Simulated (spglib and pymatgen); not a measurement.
## NaH2Pd3 in Cmmm

```cif
data_H4Na2Pd6
_chemical_formula_sum 'Na2 H4 Pd6'
_space_group_name_H-M_alt 'Cmmm'
_space_group_IT_number 65
_space_group_name_Hall '-C 2 2'
_cell_length_a 5.65314
_cell_length_b 8.62061
_cell_length_c 2.81356
_cell_angle_alpha 90.000
_cell_angle_beta 90.000
_cell_angle_gamma 90.000
loop_
_atom_site_label
_atom_site_type_symbol
_atom_site_symmetry_multiplicity
_atom_site_Wyckoff_symbol
_atom_site_fract_x
_atom_site_fract_y
_atom_site_fract_z
_atom_site_occupancy
Na1 Na 2 b 0.00000 0.50000 0.00000 1
H1 H 4 i 0.00000 0.21563 0.00000 1
Pd1 Pd 2 a 0.00000 0.00000 0.00000 1
Pd2 Pd 4 f 0.25000 0.25000 0.50000 1
```

**Question.** Describe the stacking of atomic layers parallel to (110) and the surface mesh of an ideal cut.

**Answer.** Surface mesh 2.814 Å × 5.154 Å, angle 90.0°, area 14.50 Å². The stacking repeats (up to a lateral shift) every 4.727 Å. Layers (atoms within 0.1 Å grouped), per mesh:

| layer | height (Å) | atoms | gap to next (Å) |
|---|---|---|---|
| 1 | 0.00 | H | 1.02 |
| 2 | 1.02 | Pd2 | 1.02 |
| 3 | 2.04 | H | 1.34 |
| 4 | 3.38 | Pd Na | 1.34 |

Structure: Materials Project mp-643273, relaxed with DFT. (spglib and pymatgen; tolerance 0.01 Å.)
